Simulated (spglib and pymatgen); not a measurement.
HfSO6: orthorhombic, a = 11.3207 Å, b = 5.6798 Å, c = 6.8302 Å, α = 90.00°, β = 90.00°, γ = 90.00°.

Question: Compute d for (-2 1 1) and (2 1 -2) and their interplanar angle.

Answer: d(-2 1 1) = 3.458 Å, d(2 1 -2) = 2.600 Å, angle between normals 112.8°; both lie in the zone [-3 -2 -4].

Question: Compute d for (2 2 -1) and (-1 3 3) and their interplanar angle.

Answer: d(2 2 -1) = 2.379 Å, d(-1 3 3) = 1.444 Å, angle between normals 68.6°; both lie in the zone [9 -5 8].

Question: Compute d for (3 -1 3) and (113) and their interplanar angle.

Answer: d(3 -1 3) = 1.844 Å, d(113) = 2.077 Å, angle between normals 44.8°; both lie in the zone [-3 -3 2].

Coordinates from mp-725917 of the Materials Project (computed, not measured). (spglib and pymatgen; tolerance 0.01 Å.)
